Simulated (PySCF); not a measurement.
Gas-phase reaction: 4 InH + CH₄ + C₃H₄ (propyne) → 4 InCH₃

Energies from PySCF, thermal terms from the rigid-rotor harmonic-oscillator model, ideal gas at 1 bar. † marks an energy on the PBE0/def2-TZVP geometry and frequencies; other levels use their own. MP2 and CCSD(T) freeze the core. All species are closed-shell singlets. B3LYP is the form with VWN-RPA correlation. In: scalar-relativistic def2 core potential, no spin-orbit coupling. InH, InCH₃: computed as isolated molecules; such fragments, hydroxides, amides, oligomers or adducts are transient or little studied in the gas. MP2 isn't extrapolated to the basis-set limit; its ΔH°(298 K) is -276.3 kJ in def2-SVP and -329.2 kJ in def2-TZVPP. CCSD(T) isn't extrapolated to the basis-set limit; its ΔH°(298 K) is -250.6 kJ in def2-SVP and -298.0 kJ in def2-TZVPP. The harmonic model lacks anharmonicity and excited electronic states, which grow with temperature; levels with a mode under 35 cm⁻¹ are left out.

```
level               ΔE electronic, kJ  ΔH°(298 K), kJ  ΔS°(298 K), J/K  ΔG°(2000 K), kJ
------------------  -----------------  --------------  ---------------  ---------------
B3LYP/def2-TZVP†                 -298            -257             -226              194
CCSD(T)/def2-SVP†                -292            -251             -226              200
MP2/def2-TZVPP†                  -370            -329             -226              121
PBE/def2-SVP                     -324            -283             -223              161
PBE/def2-TZVP†                   -338            -297             -226              153
PBE0/def2-SVP†                   -335            -294             -226              156
PBE0/def2-TZVP                   -346            -305             -226              145
r2SCAN/def2-TZVP†                -348            -307             -226              143
LDA/def2-TZVP†                   -393            -352             -226               98
ωB97M-V/def2-TZVP†               -328            -287             -226              164
```
ΔH° is lowest at LDA/def2-TZVP† and highest at CCSD(T)/def2-SVP†. No reference value is set beside these.
